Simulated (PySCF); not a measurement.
Computed IR spectrum (relative IR intensity) of a molecule C3H3BO3. Coordinates come from a PBE-D3(BJ)/def2-SVP optimisation. The values are those of a single conformer. All values below come from PBE-D3(BJ)/def2-SVP in PySCF 2.14.0. Frequencies are harmonic and unscaled.

| ν (cm⁻¹) | relative intensity |
|---|---|
| 278 | 5.4 |
| 408 | 4.3 |
| 518 | 24 |
| 697 | 3.1 |
| 837 | 12 |
| 872 | 2.5 |
| 880 | 2.7 |
| 933 | 97 |
| 1106 | 37 |
| 1210 | 32 |
| 1496 | 100 |
| 1693 | 6.5 |
| 1824 | 39 |
| 3763 | 41 |

Pick the molecule that these values belong to.
A. C=C=C1OB(O)O1
B. O=C1C=COB1O
C. C=C1OB(O)C1=O
D. O=CB1OC=CO1

C, C=C1OB(O)C1=O
